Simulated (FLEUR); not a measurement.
A self-consistent single point of NiSi2 (Fm-3m, 3 atoms in the cell) with FLEUR.

Method of the run: FLEUR with PBE, all-electron FLAPW (FLEUR), scalar-relativistic valence.

The change in words: lattice scaled by 0.98. Reference geometry:
```
CELL_PARAMETERS angstrom
      0.00000     2.73638     2.73638
      2.73638     0.00000     2.73638
      2.73638     2.73638     0.00000
ATOMIC_POSITIONS crystal
  Si 0.25000 0.25000 0.25000
  Si 0.75000 0.75000 0.75000
  Ni 0.00000 0.00000 0.00000
```

Reference input (self-consistent single point, DFT, PBE, all-electron FLAPW (FLEUR), scalar-relativistic valence): Kmax = 4 1/bohr; GmaxXC = 12 1/bohr; xcFunctional = pbe; jspins = 1; l_soc = F; mode = hist; fermiSmearingEnergy = 0.00183747 Htr; mesh (inpgen div1-3) = 14 14 14; inpgen gamma flag = true; Gmax = 12 1/bohr; numbands = 0; maxIterBroyd = 40. This run's input differs from it in these lines:

```diff
@@ -3,5 +3,5 @@
 &input film=f /
--0.0000000000 5.1710049935 5.1710049935
-5.1710049935 -0.0000000000 5.1710049935
-5.1710049935 5.1710049935 0.0000000000
+0.0000000000 5.0675840621 5.0675840621
+5.0675840621 0.0000000000 5.0675840621
+5.0675840621 5.0675840621 -0.0000000000
 1.0
@@ -44,5 +44,5 @@
          <bravaisMatrix>
-            <row-1>    0.0000000000000000     5.1710049935000004     5.1710049935000004</row-1>
-            <row-2>    5.1710049935000004     0.0000000000000000     5.1710049935000004</row-2>
-            <row-3>    5.1710049935000004     5.1710049935000004     0.0000000000000000</row-3>
+            <row-1>    0.0000000000000000     5.0675840620999999     5.0675840620999999</row-1>
+            <row-2>    5.0675840620999999     0.0000000000000000     5.0675840620999999</row-2>
+            <row-3>    5.0675840620999999     5.0675840620999999     0.0000000000000000</row-3>
          </bravaisMatrix>
```

Output (repeated stretches shortened):

```
 Iteration:     1   Distance:      14.17769132 me/bohr^3
 Iteration:     2   Distance:      10.35890825 me/bohr^3
 Iteration:     3   Distance:       8.41797565 me/bohr^3
 Iteration:     4   Distance:       9.89672666 me/bohr^3
 Iteration:     5   Distance:      12.77883076 me/bohr^3
   [... 7 lines left out ...]
 Iteration:    13   Distance:       0.00436730 me/bohr^3
 Iteration:    14   Distance:       0.00022042 me/bohr^3
 Iteration:    15   Distance:       0.00003697 me/bohr^3
 Iteration:    16   Distance:       0.00000329 me/bohr^3
 Run finished successfully
 Stop message:
   Structural relaxation: Done

[file out, last iteration]
             iter=     17
[...]
          total density-effective poten   -3.3115224617E+03
          total charge density-energy d   -1.0548861830E+02
 Updated energy parameters for spin:           1
[...]
 fermi energy and band-weighting factors:
    0.573568    0.573568    0.573568

[...]
FERMIE:
          first approx. to ef    (T=0)  :   0.402934 htr   (energy of the highest occ. eigenvalue)
          number of occ. states  (T=0)  :       1246
          first approx. to seigv (T=0)  :  -8.194683 htr
          sum of weights of occ. states :  12.004738
          sum of semicore charge        :   0.000000 e
FERHIS:  Fermi-Energy by histogram:
          bandgap                     :   0.000057 htr
   [... lines left out ...]
          charge neutrality (T=0)     :   0.009475    (zero if the highest occ. eigenvalue is "entirely" occupied)
     EF_NEWTON:  Adjust Fermi-Energy by Newton-Method.
 Direct bandgap for spin            1 :    1.7953608150085287E-002  Htr
 ---->    free energy=                     -2100.9405410757 htr
   [... lines left out ...]
      extrapolation for T->0
 ---->    total electron energy=           -2100.9404065907 htr
 ***** TOTAL FORCES ON ATOMS *****
 TOTAL FORCE FOR ATOM TYPE=  1  X=  2.534   Y=  2.534   Z=  2.534
                       FX_TOT= 0.000000 FY_TOT= 0.000000 FZ_TOT= 0.000000
 TOTAL FORCE FOR ATOM TYPE=  2  X=  0.000   Y=  0.000   Z=  0.000
                       FX_TOT= 0.000000 FY_TOT= 0.000000 FZ_TOT= 0.000000
 Structural relaxation: Done
```

The run converged in 16 iterations. FLEUR gives forces in its relaxation mode, with a further iteration, so its stop message speaks of a relaxation. Against the reference run the free energy rises by 14.6 meV/atom.

The starting cell has typed, rounded lattice constants, without a prior relaxation at this level. Its lattice was rescaled by a random factor within 2.5 % of one. For this run, on top of that: lattice scaled by 0.98. Spin polarisation is off. Values depend on the basis (sphere radii, cutoffs, local orbitals), which need not be converged. The log's line on a gap gives a spacing of levels on this mesh, which the program prints for metals too.

Cost on one core of a shared machine: roughly 90 s.
